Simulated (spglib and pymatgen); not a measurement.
Space group F-43m (No. 216); a = 7.137 Å, b = 7.137 Å, c = 7.137 Å, α = 90.00°, β = 90.00°, γ = 90.00°

```tsv
atom	site	symmetry	x	y	z
Sm	4a	-43m	0.0000	0.0000	0.0000
Cu	16e	.3m	0.3764	0.3764	0.3764
Ag	4d	-43m	0.7500	0.7500	0.7500
```

Task: Expand the sites to the full conventional cell.

Result: 24 atoms, in fractional coordinates:

```
atom       x       y       z
----  ------  ------  ------
Sm    0.0000  0.0000  0.0000
Sm    0.0000  0.5000  0.5000
Sm    0.5000  0.0000  0.5000
Sm    0.5000  0.5000  0.0000
Cu    0.1236  0.1236  0.3764
Cu    0.1236  0.3764  0.1236
Cu    0.1236  0.6236  0.8764
Cu    0.1236  0.8764  0.6236
Cu    0.3764  0.1236  0.1236
Cu    0.3764  0.3764  0.3764
Cu    0.3764  0.6236  0.6236
Cu    0.3764  0.8764  0.8764
Cu    0.6236  0.1236  0.8764
Cu    0.6236  0.3764  0.6236
Cu    0.6236  0.6236  0.3764
Cu    0.6236  0.8764  0.1236
Cu    0.8764  0.1236  0.6236
Cu    0.8764  0.3764  0.8764
Cu    0.8764  0.6236  0.1236
Cu    0.8764  0.8764  0.3764
Ag    0.2500  0.2500  0.7500
Ag    0.2500  0.7500  0.2500
Ag    0.7500  0.2500  0.2500
Ag    0.7500  0.7500  0.7500
```

Coordinates from mp-867863 of the Materials Project (computed, not measured). (spglib and pymatgen; tolerance 0.01 Å.)
